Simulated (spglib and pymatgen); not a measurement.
A powder of Mg5Ni9P7 is hexagonal.

Simulated powder pattern, Cu Kα, λ = 1.54184 Å (kinematic, ideal powder, no thermal factors, no anomalous dispersion; the 18 strongest lines at most, above 1 %, up to 2θ = 90°):

| 2θ (°) | I/Imax (%) |
|---|---|
| 19.25 | 23 |
| 22.26 | 12 |
| 26.93 | 8.7 |
| 29.59 | 6.1 |
| 31.32 | 7.5 |
| 38.76 | 100 |
| 45.42 | 13 |
| 48.09 | 29 |
| 49.75 | 18 |
| 50.15 | 23 |
| 52.26 | 24 |
| 52.50 | 21 |
| 56.20 | 6.3 |
| 69.96 | 6.6 |
| 73.33 | 10 |
| 75.55 | 13 |
| 79.42 | 4.6 |
| 86.48 | 8.4 |

### Question
Index the lines and give the lattice centring and cell parameters.

### Answer
Centring P, a = b = 9.2237 Å, c = 3.6380 Å, α = β = 90.00°, γ = 120.00°. Lines: 19.25° (1 1 -2 0), 22.26° (2 0 -2 0), 26.93° (1 0 -1 1), 29.59° (1 2 -3 0)+(2 1 -3 0), 31.32° (1 1 -2 1), 38.76° (2 1 -3 1)+(1 2 -3 1), 45.42° (4 0 -4 0), 48.09° (1 3 -4 1)+(3 1 -4 1), 49.75° (3 2 -5 0)+(2 3 -5 0), 50.15° (0002), 52.26° (4 0 -4 1), 52.50° (1 4 -5 0)+(4 1 -5 0), 56.20° (2 3 -5 1)+(3 2 -5 1), 69.96° (4 0 -4 2), 73.33° (3 2 -5 2)+(2 3 -5 2), 75.55° (1 4 -5 2)+(4 1 -5 2), 79.42° (2 5 -7 1)+(5 2 -7 1), 86.48° (2 1 -3 3)+(1 2 -3 3). The structure behind the pattern has space group P-6 (No. 174); the lines alone need not fix it.

Coordinates from mp-1210655 of the Materials Project (computed, not measured). Worked out with spglib and pymatgen to 0.01 Å.
